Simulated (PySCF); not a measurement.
C2H5BFNO, SMILES B1(OC[C@@H]1F)N. Geometry optimised at B3LYP-D3(BJ)/def2-SVP. The structure was generated by enumeration; whether it is a known compound was not checked. Other conformers were not sampled.

Give the equilibrium geometry at B3LYP-D3(BJ)/def2-SVP (PySCF confirms it by a frequency run) as a Z-matrix. (Estimate from the structure and the level; the computed values follow.)

Several could match; the one computed here: 
```
B
O 1 1.3856
N 1 1.3920 2 127.84
H 3 1.0113 1 122.79 2 178.59
H 3 1.0136 4 114.58 1 176.78
C 2 1.4541 1 91.36 3 -173.42
H 6 1.1023 2 111.60 1 110.78
H 6 1.1027 7 109.98 2 -123.78
C 6 1.5444 7 112.47 8 -132.26
F 9 1.3856 6 115.20 7 6.57
H 9 1.1029 10 108.54 6 -128.43
```
